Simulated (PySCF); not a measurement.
Gas-phase reaction: 2 CF + 2 H + HF ⇌ CH3CF3

Energies from PySCF, thermal terms from the rigid-rotor harmonic-oscillator model, ideal gas at 1 bar. † marks an energy on the PBE0/def2-TZVP geometry and frequencies. MP2 freezes the core. Open shells (unrestricted): CF (multiplicity 2), H (multiplicity 2); the rest are closed-shell singlets. Spin-orbit splitting is ignored; it lowers the true energy and changes the entropy of CF. B3LYP is the form with VWN-RPA correlation. MP2 isn't extrapolated to the basis-set limit.

```json
[
 {"level": "B3LYP/def2-TZVP†", "ΔH°(298 K), kJ": "-1381"},
 {"level": "MP2/def2-SVP†", "ΔH°(298 K), kJ": "-1423"},
 {"level": "MP2/def2-TZVPP†", "ΔH°(298 K), kJ": "?"},
 {"level": "PBE/def2-TZVP†", "ΔH°(298 K), kJ": "?"},
 {"level": "PBE0/def2-QZVP†", "ΔH°(298 K), kJ": "-1416"},
 {"level": "ωB97M-V/def2-TZVP†", "ΔH°(298 K), kJ": "-1415"},
 {"level": "ωB97X-V/def2-TZVP†", "ΔH°(298 K), kJ": "?"}
]
```

Task: Complete the blanks.

Result: 
- MP2/def2-TZVPP†, ΔH°(298 K), kJ: -1415
- PBE/def2-TZVP†, ΔH°(298 K), kJ: -1409
- ωB97X-V/def2-TZVP†, ΔH°(298 K), kJ: -1417
